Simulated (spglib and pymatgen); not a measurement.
# Cs$_{2}$RbNdCl$_{6}$ structure problem

Space group Fm-3m (No. 225); a = 11.6245 Å, b = 11.6245 Å, c = 11.6245 Å, α = 90.00°, β = 90.00°, γ = 90.00°

```json
[
 {"atom": "Cs", "site": "8c", "symmetry": "-43m", "x": "0.2500", "y": "0.2500", "z": "0.2500"},
 {"atom": "Rb", "site": "4b", "symmetry": "m-3m", "x": "0.5000", "y": "0.5000", "z": "0.5000"},
 {"atom": "Nd", "site": "4a", "symmetry": "m-3m", "x": "0.0000", "y": "0.0000", "z": "0.0000"},
 {"atom": "Cl", "site": "24e", "symmetry": "4m.m", "x": "0.0000", "y": "0.0000", "z": "0.2340"}
]
```

Question: Treat the ions as point charges Cs +1, Rb +1, Nd +3, Cl -1: what are the Madelung potentials and the lattice sum per formula unit?

Answer: Ewald energy -68.73 eV per Cs2RbNdCl6 (-6631 kJ/mol). Potentials: Cs (8c) -6.66 V, Rb (4b) -9.65 V, Nd (4a) -21.27 V, Cl (24e) 8.44 V (zero of potential: the cell average). This is the point-charge term alone, without repulsion, polarisation or covalency.

The structure is the DFT-relaxed one (GGA, GGA+U or r2SCAN) of Materials Project entry mp-1112123. By spglib and pymatgen, symprec 0.01 Å.
